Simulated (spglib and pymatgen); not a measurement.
The cell below is in an arbitrary setting: basis, origin, orientation and order of atoms are not standard.

```yaml
crystal:
  lattice:
    - [1.80273, 4.97992, 0.51664]
    - [14.82803, -7.35397, -8.25885]
    - [-16.44164, 5.58818, 3.50548]
  atoms:
    - { symbol: La, position: [0.02899, 0.01390, 0.81190] }
    - { symbol: La, position: [0.02899, 0.01390, 0.01907] }
    - { symbol: La, position: [0.02899, 0.01390, 0.60473] }
    - { symbol: La, position: [0.36232, 0.68056, 0.77140] }
    - { symbol: La, position: [0.36232, 0.68056, 0.97857] }
    - { symbol: La, position: [0.36232, 0.68056, 0.18574] }
    - { symbol: Rh, position: [0.02899, 0.01390, 0.31190] }
    - { symbol: Rh, position: [0.86222, 0.68035, 0.85689] }
    - { symbol: Rh, position: [0.36254, 0.18067, 0.35721] }
    - { symbol: Rh, position: [0.52910, 0.51379, 0.19033] }
    - { symbol: Rh, position: [0.69566, 0.34723, 0.64523] }
    - { symbol: Rh, position: [0.86222, 0.18067, 0.60013] }
    - { symbol: Rh, position: [0.52910, 0.01411, 0.69065] }
    - { symbol: Rh, position: [0.02878, 0.51379, 0.43325] }
    - { symbol: Rh, position: [0.69566, 0.34723, 0.14523] }
    - { symbol: Rh, position: [0.86222, 0.18067, 0.35721] }
    - { symbol: Rh, position: [0.36232, 0.68056, 0.47857] }
    - { symbol: Rh, position: [0.86222, 0.68035, 0.09981] }
    - { symbol: Rh, position: [0.52910, 0.01411, 0.93357] }
    - { symbol: Rh, position: [0.02878, 0.51379, 0.19033] }
    - { symbol: Rh, position: [0.36254, 0.18067, 0.60013] }
    - { symbol: Rh, position: [0.69566, 0.34723, 0.39523] }
    - { symbol: Rh, position: [0.69566, 0.34723, 0.89523] }
    - { symbol: Rh, position: [0.52910, 0.51379, 0.43325] }
```

Reduce this cell to its standard setting and name the space group.

Hexagonal, point group 6/mmm, Pearson symbol hP24; the primitive cell holds 24 atoms. Sites, in one of the equivalent choices of origin:

Space group P6₃/mmc (No. 194); a = b = 5.321 Å, c = 17.716 Å, α = β = 90.00°, γ = 120.00°

```
atom  site  symmetry       x       y       z
----  ----  --------  ------  ------  ------
La      4f       3m.  0.6667  0.3333  0.0428
La      2d      -6m2  0.6667  0.3333  0.2500
Rh     12k       .m.  0.1666  0.3331  0.1285
Rh      2b      -6m2  0.0000  0.0000  0.2500
Rh      2c      -6m2  0.3333  0.6667  0.2500
Rh      2a      -3m.  0.0000  0.0000  0.0000
```

Structure: Materials Project mp-974030, relaxed with DFT. Worked out with spglib and pymatgen to 0.01 Å.
